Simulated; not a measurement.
Subject: the energy of one form of IrW over another. The value is E(A) − E(B), in meV per atom.

A: IrW (CsCl type, Pm-3m), 2 atoms in the cell; this is a structure built by hand that this text hasn't matched to a measured one; spin state with PBE: run without spin, k-point mesh 16×16×16 on the run's own vectors.
```
CELL_PARAMETERS angstrom
      3.15422     0.00000     0.00000
      0.00000     3.15422     0.00000
      0.00000     0.00000     3.15422
ATOMIC_POSITIONS crystal
  Ir 0.00000 0.00000 0.00000
  W  0.50000 0.50000 0.50000
```

B: IrW (Pmma), 4 atoms in the cell; this is a structure built by hand that this text hasn't matched to a measured one; spin state with PBE: run without spin, k-point mesh 16×12×12 on the run's own vectors.
```xyz
4
Lattice="0.0000 -2.7835 0.0000 -4.4836 0.0000 0.0000 0.0000 0.0000 -4.8564" Properties=species:S:1:pos:R:3 pbc="T T T"
Ir    -3.3627     0.0000    -0.8579
Ir    -1.1209     0.0000    -3.9985
W     -3.3627    -1.3917    -3.2658
W     -1.1209    -1.3917    -1.5906
```

All numbers come from an electronic-structure code, plane waves with PAW, the program's default PAW set, cutoff 420 eV. The structures are at rest with PBE. Neutral cells; Fermi-Dirac smearing of at most 0.10 eV in the solids, energies taken to zero width. A dispersion term (D3(BJ), or D4 for r2SCAN) was computed beside these levels and is taken off wherever the name lacks it. Nuclei at rest; no vibrational terms. Spin-orbit coupling is left out. No phonons were computed, so the higher form may be unstable once its symmetry is let go.

Estimate the value that PBE returns for this input.

699 meV/atom for A less B, so IrW (Pmma) (B) lies lower.
